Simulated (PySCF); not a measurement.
Gas-phase reaction: 6 CH2Cl ⇌ 2 CHCl2 + 2 HCl + C4H8 (isobutene)

Method: PySCF energies plus ideal-gas RRHO corrections (1 bar). † marks an energy on the PBE0/def2-TZVP geometry and frequencies; other levels use their own. 6-31G* has spherical d functions here. Open shells (unrestricted): CH2Cl (multiplicity 2), CHCl2 (multiplicity 2); the rest are closed-shell singlets. CH2Cl, CHCl2: computed as isolated molecules; such fragments, hydroxides, amides, oligomers or adducts are transient or little studied in the gas. Warning, point group unlike the PBE0 one: CH2Cl (HF/6-31G*).

PBE0/def2-SVP† gives ΔH°(298 K) = -692 kJ.

**Question.** What do HF/def2-TZVP†, HF/6-31G*, BLYP/def2-TZVP† give?

**Answer.** HF/def2-TZVP†: -464 kJ; HF/6-31G*: -441 kJ; BLYP/def2-TZVP†: -640 kJ. For scale, ΔH°(298 K) is -692 kJ at this level, -703 kJ at ωB97M-V/def2-TZVP†, and runs from -876 to -441 kJ over the 19 levels computed.
